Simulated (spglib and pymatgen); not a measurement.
K2TeS3: one structure

```
CELL_PARAMETERS angstrom
      6.40237     0.00000     0.00000
      0.00000     9.13773     0.00000
     -6.20493     0.00000    13.27107
ATOMIC_POSITIONS crystal
  K  0.99868 0.61047 0.24988
  K  0.00132 0.38953 0.75012
  K  0.00132 0.11047 0.25012
  K  0.99868 0.88953 0.74988
  K  0.33786 0.86886 0.08396
  K  0.66214 0.13114 0.91604
  K  0.66214 0.36886 0.41604
  K  0.33786 0.63114 0.58396
  Te 0.28066 0.17978 0.58067
  Te 0.71934 0.82022 0.41933
  Te 0.71934 0.67978 0.91933
  Te 0.28066 0.32022 0.08067
  S  0.92612 0.36071 0.08829
  S  0.07388 0.63929 0.91171
  S  0.07388 0.86071 0.41171
  S  0.92612 0.13929 0.58829
  S  0.18429 0.16315 0.94011
  S  0.81571 0.83685 0.05989
  S  0.81571 0.66315 0.55989
  S  0.18429 0.33685 0.44011
  S  0.46894 0.15940 0.21776
  S  0.53106 0.84060 0.78224
  S  0.53106 0.65940 0.28224
  S  0.46894 0.34060 0.71776
```

Task: Convert this structure to an XYZ file.

Result: 
```xyz
24
Lattice="6.4024 0.0000 0.0000 0.0000 9.1377 0.0000 -6.2049 0.0000 13.2711" Properties=species:S:1:pos:R:3 pbc="T T T"
K      4.8434     5.5783     3.3162
K     -4.6460     3.5594     9.9549
K     -1.5435     1.0094     3.3194
K      1.7410     8.1283     9.9517
K      1.6421     7.9394     1.1142
K     -1.4447     1.1983    12.1568
K      1.6578     3.3705     5.5213
K     -1.4603     5.7672     7.7498
Te    -1.8061     1.6428     7.7061
Te     2.0036     7.4949     5.5650
Te    -1.0989     6.2116    12.2005
Te     1.2963     2.9261     1.0706
S      5.3815     3.2961     1.1717
S     -5.1841     5.8417    12.0994
S     -2.0816     7.8649     5.4638
S      2.2791     1.2728     7.8072
S     -4.6534     1.4908    12.4763
S      4.8509     7.6469     0.7948
S      1.7484     6.0597     7.4303
S     -1.5510     3.0780     5.8407
S      1.6511     1.4566     2.8899
S     -1.4537     7.6812    10.3812
S      1.6488     6.0254     3.7456
S     -1.4513     3.1123     9.5254
```

Structure: Materials Project mp-29692, relaxed with DFT. By spglib and pymatgen, symprec 0.01 Å.
